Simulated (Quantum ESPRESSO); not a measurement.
## Quadrupole interaction in Rb2LiTlBr6

```xyz
10
Lattice="0.0000 5.5410 5.5410 5.5410 0.0000 5.5410 5.5410 5.5410 0.0000" Properties=species:S:1:pos:R:3 pbc="T T T"
Rb     8.3115     8.3115     8.3115
Rb     2.7705     2.7705     2.7705
Li     5.5410     5.5410     5.5410
Tl     0.0000     0.0000     0.0000
Br     2.7876     5.5410     5.5410
Br     8.2944     5.5410     5.5410
Br     5.5410     2.7876     5.5410
Br     5.5410     8.2944     5.5410
Br     5.5410     5.5410     2.7876
Br     5.5410     5.5410     8.2944
```
The geometry is a computed Materials Project entry, not a measured one. It is Rb2LiTlBr6 in Fm-3m; whether this form has been observed was not checked. Stability against distortions was not tested.

Computed: field gradients by PBE PAW (JTH datasets; density from pw.x of a modified build of Quantum ESPRESSO, gradients reconstructed from it by a script), 20 Ha, k-mesh 4×4×4 through Γ.

| site | site symmetry | Vzz (a.u.) | η_Q | ∣C_Q∣ (MHz) |
|---|---|---|---|---|
| Rb (atoms 1, 2) | -43m | 0 | – | 0 (⁸⁵Rb) |
| Li (atom 3) | m-3m | 0 | – | 0 (⁷Li) |
| Tl (atom 4) | m-3m | 0 | – | – |
| Br (atoms 5, 6, 7, 8, 9, 10) | 4mm | 3.279 | 0.00 | 241 (⁷⁹Br) |

Quadrupole moments taken as inputs (sizes, barn, from the tables of PySCF and pymatgen): ⁸⁵Rb 0.276, ⁷Li 0.0401, ⁷⁹Br 0.313.

Principal values are ordered |Vxx| ≤ |Vyy| ≤ |Vzz|, η = (Vxx − Vyy)/Vzz, and C_Q = eQVzz/h is given by its size. Cores are frozen. Against all-electron runs on small test molecules, this scheme's |Vzz| missed by −5 % on Br.
